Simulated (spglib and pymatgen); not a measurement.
Space group I4/mmm (No. 139); a = b = 6.5314 Å, c = 5.7649 Å, α = β = γ = 90.00°

| atom | site | symmetry | x | y | z |
|---|---|---|---|---|---|
| Ba | 2a | 4/mmm | 0.0000 | 0.0000 | 0.0000 |
| Ni | 4d | -4m2 | 0.0000 | 0.5000 | 0.2500 |
| P | 8j | m2m. | 0.0000 | 0.2429 | 0.5000 |

Question: Describe the stacking of atomic layers parallel to (001) and the surface mesh of an ideal cut.

Answer: Surface mesh 6.531 Å × 6.531 Å, angle 90.0°, area 42.66 Å². The stacking repeats (up to a lateral shift) every 2.882 Å. Layers (atoms within 0.1 Å grouped), per mesh:

```csv
layer,height (Å),atoms,gap to next (Å)
1,0.00,Ni2,1.44
2,1.44,Ba P4,1.44
```

The structure is the DFT-relaxed one (GGA, GGA+U or r2SCAN) of Materials Project entry mp-28927. Worked out with spglib and pymatgen to 0.01 Å.
